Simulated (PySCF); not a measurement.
Gas-phase reaction: 3 AlClF + 3 F ⇌ Al2F6 + AlCl3

Method: PySCF energies (xtb for GFN2) plus ideal-gas RRHO corrections (1 bar). Table values come from the NASA 1993 polynomials. After a fit of one offset per element over all species, the range-separated, M06-2X, PBE0/def2-QZVP and CCSD(T)/def2-TZVPP enthalpies, where run, lie to one side of the table for AlClF (+54 kJ/mol), Al2F6 (+36 kJ/mol): a fault of the table's entry, another state or a shared error of the levels is possible; this was not checked at source. S°(298 K) at PBE0/def2-TZVP differs from the NASA 1993 table for Al2F6 (+7 J/mol/K); whether the harmonic model or the table's entry is off was not settled. † marks an energy on the PBE0/def2-TZVP geometry and frequencies; other levels use their own. Open shells (unrestricted): AlClF (multiplicity 2), F (multiplicity 2, electronic degeneracy 6); the rest are closed-shell singlets. GFN2 has no spin-polarisation term. Spin-orbit splitting is ignored; it lowers the true energy and changes the entropy of F. For this reaction the table lies outside the span of B3LYP, M06-2X, MP2, PBE0, r2SCAN, ωB97M-V, ωB97X-V in their largest bases here; which side is off was not settled. The harmonic model lacks anharmonicity and excited electronic states, which grow with temperature; levels with a mode under 35 cm⁻¹ are left out. Soft modes under 120 cm⁻¹ make the harmonic entropy rough for Al2F6. The table's entry may be an old estimate for AlClF, Al2F6, AlCl3 (not checked at source).

ΔH° and ΔS° at 298 K: table -1988 kJ, -623 J/K; GFN2-xTB -2005 kJ, -613 J/K; HF/def2-TZVP† -1634 kJ, -625 J/K; M06-2X/def2-TZVP† -2117 kJ, -625 J/K.

Question: With the heat capacities included, give log10 K at 600, 800, 1000, 1200, 1400 K for each.

Answer: 
```csv
T (K),table,GFN2-xTB,HF/def2-TZVP†,M06-2X/def2-TZVP†
600,140.5,142.6,109.7,151.7
800,97.3,99.1,74.2,105.8
1000,71.4,73.1,53.0,78.3
1200,54.2,55.8,38.9,60.0
1400,42.0,43.5,28.9,46.9
```
Ten kJ in ΔG° is worth 0.87 decades in K at 600 K and 0.37 at 1400 K. Holding ΔH° and ΔS° at their 298 K values would give 41.6 (table), 42.8 (GFN2-xTB), 28.3 (HF/def2-TZVP†) at 1400 K.
